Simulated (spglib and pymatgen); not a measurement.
This cell was written in a non-standard basis with a shifted origin.

```
CELL_PARAMETERS angstrom
     -0.49308     0.00000    14.52408
      2.12223    -4.53448    14.52408
      2.12223     4.53448    14.52408
ATOMIC_POSITIONS crystal
  Al 0.48281 0.53682 0.64066
  Al 0.98281 0.53982 0.63766
  Al 0.49631 0.86472 0.29936
  Al 0.99631 0.19852 0.96556
  H  0.35861 0.39952 0.97516
  H  0.67971 0.89472 0.96136
  H  0.21171 0.52512 0.29656
  H  0.25641 0.17222 0.60666
  H  0.75641 0.50582 0.27306
  H  0.85861 0.87432 0.50036
  H  0.17971 0.86052 0.99556
  H  0.71171 0.19572 0.62596
  O  0.18381 0.19822 0.35766
  O  0.82811 0.19342 0.57586
  O  0.32181 0.86352 0.90816
  O  0.39721 0.01782 0.48386
  O  0.68381 0.25682 0.29906
  O  0.17101 0.58652 0.97636
  O  0.36811 0.88702 0.13006
  O  0.38611 0.38902 0.62246
  O  0.86811 0.02922 0.98786
  O  0.32811 0.47502 0.29426
  O  0.67101 0.87552 0.68736
  O  0.82631 0.49412 0.91936
  O  0.15641 0.25472 0.68536
  O  0.89721 0.38302 0.11866
  O  0.32631 0.81852 0.59496
  O  0.65641 0.58452 0.35556
  O  0.82181 0.80732 0.96436
  O  0.88611 0.52162 0.48986
  Si 0.33541 0.18842 0.32666
  Si 0.36251 0.84652 0.64196
  Si 0.86251 0.54112 0.94736
  Si 0.83541 0.22582 0.28926
```

Question: What is the symmetry of this crystal? Give space group, standard cell and sites.

Answer: Monoclinic, point group m, Pearson symbol mS68; the primitive cell holds 34 atoms. Sites, in one of the equivalent choices of origin:

Space group Cc (No. 9); a = 5.2306 Å, b = 9.0690 Å, c = 14.5325 Å, α = γ = 90.00°, β = 91.94°

| atom | site | symmetry | x | y | z |
|---|---|---|---|---|---|
| Al | 4a | 1 | 0.1162 | 0.3331 | 0.2311 |
| Al | 4a | 1 | 0.1095 | 0.0015 | 0.7312 |
| Si | 4a | 1 | 0.4407 | 0.0187 | 0.5410 |
| Si | 4a | 1 | 0.4540 | 0.6527 | 0.0405 |
| H | 4a | 1 | 0.0109 | 0.2374 | 0.6582 |
| H | 4a | 1 | 0.2874 | 0.1647 | 0.8581 |
| H | 4a | 1 | 0.2702 | 0.5171 | 0.3557 |
| H | 4a | 1 | 0.3088 | 0.1668 | 0.3562 |
| O | 4a | 1 | 0.4474 | 0.1826 | 0.4926 |
| O | 4a | 1 | 0.1925 | 0.0663 | 0.9939 |
| O | 4a | 1 | 0.1897 | 0.5711 | 0.0063 |
| O | 4a | 1 | 0.4203 | 0.0293 | 0.6518 |
| O | 4a | 1 | 0.4915 | 0.6622 | 0.1517 |
| O | 4a | 1 | 0.4168 | 0.3555 | 0.1576 |
| O | 4a | 1 | 0.3136 | 0.1408 | 0.7941 |
| O | 4a | 1 | 0.3124 | 0.4719 | 0.2980 |
| O | 4a | 1 | 0.2282 | 0.1649 | 0.2950 |

Structure: Materials Project mp-698132, relaxed with DFT. (spglib and pymatgen; tolerance 0.01 Å.)
